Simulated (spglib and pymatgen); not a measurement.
# Na₃Fe(SO₄)₃ structure problem

Space group R-3, hexagonal axes (No. 148); a = b = 13.715 Å, c = 9.230 Å, α = β = 90.00°, γ = 120.00°

| atom | site | symmetry | x | y | z |
|---|---|---|---|---|---|
| Na | 18f | 1 | 0.0744 | 0.3000 | 0.1586 |
| Fe | 3a | -3. | 0.0000 | 0.0000 | 0.0000 |
| Fe | 3b | -3. | 0.0000 | 0.0000 | 0.5000 |
| S | 18f | 1 | 0.1882 | 0.1609 | 0.2602 |
| O | 18f | 1 | 0.1020 | 0.1345 | 0.3778 |
| O | 18f | 1 | 0.2535 | 0.1052 | 0.2877 |
| O | 18f | 1 | 0.4114 | 0.0484 | 0.0800 |
| O | 18f | 1 | 0.1264 | 0.1226 | 0.1171 |

Problem. List the spots of the zero-order Laue zone for the beam along [101].

Solution. one of each Friedel pair, out to 0.55 1/Å (kinematic intensities, thin crystal, no double diffraction; above 0.5 % of the strongest):

```
hkl      g (1/Å)  d (Å)  I (%)
-------  -------  -----  -----
1 2 -1     0.248  4.037     10
030        0.253  3.959    0.7
2 -2 -2    0.274  3.644     13
2 1 -2     0.311  3.218    100
1 -4 -1    0.322  3.103     90
3 0 -3     0.412  2.429    4.9
3 -3 -3    0.412  2.429     29
1 5 -1     0.481  2.079     43
2 4 -2     0.495  2.019    3.5
060        0.505  1.980     13
3 3 -3     0.545  1.835    3.3
3 -6 -3    0.545  1.835    3.3
4 -4 -4    0.549  1.822     21
```

Coordinates from mp-1196866 of the Materials Project (computed, not measured). (spglib and pymatgen; tolerance 0.01 Å.)
